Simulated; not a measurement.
The gradient vanishes at this geometry of [CH3Cl2Si]+.

```xyz
7

C     -0.9469    -0.2269     0.0134
Si     1.1275     0.1817    -0.6283
Cl     1.9899    -1.2384     0.4869
Cl     1.1766     2.0798     0.0044
H     -1.0021    -0.1001     1.0905
H     -0.9495    -1.2497    -0.3658
H     -1.3955     0.5537    -0.6011
```
Charge +1, spin multiplicity 3.

**Question.** Minimum or saddle, according to PBE0/def2-TZVP, unrestricted?

**Answer.** Minimum. Vibrational wavenumbers (cm⁻¹): 79, 106, 157, 208, 286, 461, 498, 550, 647, 1080, 1357, 1402, 3049, 3204, 3246. At this level the state lies 78.4 kcal/mol above the end found at multiplicity 1. At this point <S²> = 2.01.
